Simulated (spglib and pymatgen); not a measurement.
**Nd(Fe₂B)₆: a form to analyse**

A powder of Nd(Fe2B)6 is trigonal.

Simulated powder pattern, Co Kα, λ = 1.79026 Å (kinematic, ideal powder, no thermal factors, no anomalous dispersion; the 18 strongest lines at most, above 1 %, up to 2θ = 90°):

```csv
2θ (°),I/Imax (%)
28.56,7.8
36.05,14
37.62,39
37.74,31
47.81,55
48.00,100
54.35,22
57.85,21
59.13,7.8
62.45,7.7
63.43,5.9
63.68,7.0
67.82,5.8
68.14,19
71.31,4.9
72.31,19
75.33,11
84.34,5.0
```

What lattice and cell parameters give these lines?

Centring R, a = 9.5875 Å, b = 9.5875 Å, c = 7.4679 Å, α = 90.00°, β = 90.00°, γ = 120.00°. Lines: 28.56° (0 2 -2 1), 36.05° (2 1 -3 1), 37.62° (2 0 -2 2), 37.74° (3 0 -3 0), 47.81° (1 1 -2 3), 48.00° (1 3 -4 1), 54.35° (3 1 -4 2), 57.85° (3 0 -3 3)+(0 3 -3 3), 59.13° (0 4 -4 2), 62.45° (2 2 -4 3), 63.43° (0 2 -2 4), 63.68° (2 3 -5 2), 67.82° (2 1 -3 4), 68.14° (3 3 -6 0), 71.31° (2 4 -6 1), 72.31° (5 0 -5 2), 75.33° (1 4 -5 3)+(4 1 -5 3), 84.34° (3 2 -5 4). The structure behind the pattern has space group R-3m, hexagonal axes (No. 166); the lines alone need not fix it.

Coordinates from mp-641957 of the Materials Project (computed, not measured). (spglib and pymatgen; tolerance 0.01 Å.)
